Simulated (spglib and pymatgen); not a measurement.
Simulated powder pattern, Cu Kα, λ = 1.54184 Å (kinematic, ideal powder, no thermal factors, no anomalous dispersion; the 14 strongest lines at most, above 1 %, up to 2θ = 90°):

```tsv
2θ (°)	I/Imax (%)
13.91	15
19.28	18
27.71	42
29.17	100
36.39	68
38.26	53
39.82	31
46.34	20
52.40	23
55.04	23
61.10	23
66.71	20
70.37	16
81.89	11
```

**Question.** To which candidate does the pattern belong?
(A) RbIn4, I4/mmm (No. 139), a = b = 4.9385 Å, c = 12.7347 Å, α = β = γ = 90.00°
(B) InSb, F-43m (No. 216), a = b = c = 6.6332 Å, α = β = γ = 90.00°
(C) RbBr, Fm-3m (No. 225), a = b = c = 6.9119 Å, α = β = γ = 90.00°
(D) InBi, F-43m (No. 216), a = b = c = 6.7671 Å, α = β = γ = 90.00°

**Answer.** A, RbIn4, I4/mmm (No. 139), a = b = 4.9385 Å, c = 12.7347 Å, α = β = γ = 90.00°

Other candidates: InSb, DFT-relaxed, Materials Project mp-20012; RbBr, DFT-relaxed, Materials Project mp-22867; InBi, DFT-relaxed, Materials Project mp-1001833.

Structure: Materials Project mp-21477, relaxed with DFT. Worked out with spglib and pymatgen to 0.01 Å.
